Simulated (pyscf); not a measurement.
Single points on ωB97X-D3(BJ)/def2-SVP structures (PySCF, gas phase). MP2 and CC: frozen core, UHF for open shells. ΔMP2 is the change of the MP2 total energy from the triple- to the quadruple-zeta basis.

Q: How much does it cost (ΔH, 298 K, CCSD(T)/def2-TZVPP + ΔMP2(QZVPP)) to split F–AlH₂ at its Al–F bond into F• + AlH₂•?

A: Al–F to F• + AlH₂•: 158.8 kcal/mol. The radicals are drawn with the spin at the cut bond; how far it spreads was not checked. The CCSD(T) − MP2 part came from the unnamed code, without density fitting, on the same reference. Left out: the spin-orbit lowering of F.
